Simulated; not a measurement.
This concerns the energy of one form of AgO over another. The value is E(A) − E(B), in meV per atom.

A: AgO (P2₁/c), 8 atoms in the cell; this is a cell whose start was taken from, or built on, an entry of a structure database, and that this text hasn't matched to a measured one, k-point mesh 10×6×6 on the run's own vectors.
```xyz
8
Lattice="0.0000 3.7210 0.0000 -1.6298 0.0000 5.3555 5.7607 0.0000 0.0061" Properties=species:S:1:pos:R:3 pbc="T T T"
Ag     4.9459     1.8605     2.6838
Ag     0.0000     0.0000     0.0000
Ag     2.8804     1.8605     0.0031
Ag     2.0655     0.0000     2.6808
O      3.6135     0.6863     1.5151
O      0.5175     3.0347     3.8464
O      1.3324     2.5468     1.1687
O      2.7986     1.1742     4.1929
```

B: AgO (Cccm), 4 atoms in the cell; this is a structure built by hand that this text hasn't matched to a measured one; metallic (partly filled levels) with PBE, k-point mesh 12×12×6 on the run's own vectors.
```
CELL_PARAMETERS angstrom
     -2.33122     2.32492    -0.00536
     -2.33122    -2.32492    -0.00536
     -0.01441     0.00000     5.56434
ATOMIC_POSITIONS crystal
  Ag 0.50000 0.00000 0.50000
  Ag 0.00000 0.50000 0.00000
  O  0.00008 0.99992 0.25000
  O  0.99992 0.00008 0.75000
```

Plane-wave PAW calculations with the program, its default PAW set, cutoff 420 eV, 500 eV for r2SCAN. The structures are at rest with PBE; other levels are single points on them, but for the rows marked own geometry. Neutral cells; Fermi-Dirac smearing of at most 0.05 eV in the solids, energies taken to zero width. The lattices are those relaxed with PBE, so at other levels the solids can be strained, which adds to the spread. A dispersion term (D3(BJ), or D4 for r2SCAN) was computed beside these levels and is taken off wherever the name lacks it. The PAW files were made for PBE and serve at the other functionals too. Space groups of crystals are read within 0.01 Å. No zero-point or thermal terms. No structure search was made; lower ones may exist.

Levels: PBE, PBEsol, RPBE, r2SCAN, r2SCAN+D4, r2SCAN (own geometry).

Problem. Do the levels agree on which is lower?

Solution. AgO (Cccm) (B): PBE (29), PBEsol (21), RPBE (33); too close to call: r2SCAN (1), r2SCAN+D4 (-4), r2SCAN (own geometry) (-2) (values in meV/atom; within 4 meV/atom of zero counts as too close to call). The levels shown span 37 meV/atom, from r2SCAN+D4 (-4) to RPBE (33).
